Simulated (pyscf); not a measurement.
H₂N–Si•(NH₂)–I + NH₂• → H₂N–SiH(NH₂)–I + NH [triplet], a hydrogen abstraction (triplet surface; H–N broken, H–Si formed). Structures and frequencies: ωB97X-D3(BJ)/def2-SVP in PySCF. Energies in kJ/mol from the separated reactants.

Small-basis levels: PySCF, no dispersion term, spherical d functions. Open shells are spin-unrestricted. 

**Question.** Quick B3LYP/6-31G*+LANL2DZ single points give ΔE‡ = 43.3 kJ/mol and ΔE = +18.8 kJ/mol. What does ωB97M-D3(BJ)/def2-TZVP give, and how far is the quick result from it?

**Answer.** ωB97M-D3(BJ)/def2-TZVP gives ΔE‡ = 47.1 kJ/mol and ΔE = +9.0 kJ/mol. B3LYP/6-31G*+LANL2DZ lies 3.8 kJ/mol under it in the barrier and 9.7 kJ/mol over it in the reaction energy, so on this step it holds to within 12.6 kJ/mol. ωB97M-D3(BJ)/def2-TZVP has limits of its own. On the reactant side the descent ends in a complex (not fully relaxed), 22.2 kJ/mol under the separated species and 71.2 kJ/mol under the saddle at ωB97X-D3(BJ)/def2-TZVP. H₂N–Si•(NH₂)–I + NH₂• also meet on a surface of lower spin, which isn't treated here. One saddle was located; it need not be the lowest between these sides. The angle at the transferred H is 169°. In the def2 sets elements past Kr carry core potentials, without spin-orbit coupling.
